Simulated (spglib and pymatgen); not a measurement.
```yaml
crystal:
  lattice:
    - [6.43104, 0.00000, 0.00000]
    - [-3.21552, 5.56944, 0.00000]
    - [0.00000, 0.00000, 4.59235]
  atoms:
    - { symbol: Pr, position: [0.66667, 0.33333, 0.00000] }
    - { symbol: Y, position: [0.33333, 0.66667, 0.50000] }
    - { symbol: Al, position: [0.27963, 0.13981, 0.50000] }
    - { symbol: Al, position: [0.86019, 0.72037, 0.50000] }
    - { symbol: Al, position: [0.86019, 0.13981, 0.50000] }
    - { symbol: Al, position: [0.71475, 0.85737, 0.00000] }
    - { symbol: Al, position: [0.14263, 0.28525, 0.00000] }
    - { symbol: Al, position: [0.14263, 0.85737, 0.00000] }
```

Task: Give the reciprocal lattice vectors (with 2π) and the volume of the Brillouin zone.

Result: rows in 1/Å:
```
0.9770  0.5641  0.0000
0.0000  1.1282  0.0000
0.0000  0.0000  1.3682
```

Zone volume 1.508 Å⁻³.

Task: Reduce the Γ-centred 4×4×5 Monkhorst–Pack mesh by symmetry and time reversal: how many points are left?

Result: 12 of 80.

Task: Which high-symmetry points and path would a band plot use?

Result: One answer among several that fit: the path of Hinuma et al. (seekpath, lattice type hP2): Γ–M, M–K, K–Γ, Γ–A, A–L, L–H, H–A, L–M, H–K.

```
point      k1      k2      k3
-----  ------  ------  ------
Γ      0.0000  0.0000  0.0000
M      0.5000  0.0000  0.0000
K      0.3333  0.3333  0.0000
A      0.0000  0.0000  0.5000
L      0.5000  0.0000  0.5000
H      0.3333  0.3333  0.5000
```

Coordinates from mp-1219715 of the Materials Project (computed, not measured). Analysis: spglib and pymatgen, 0.01 Å.
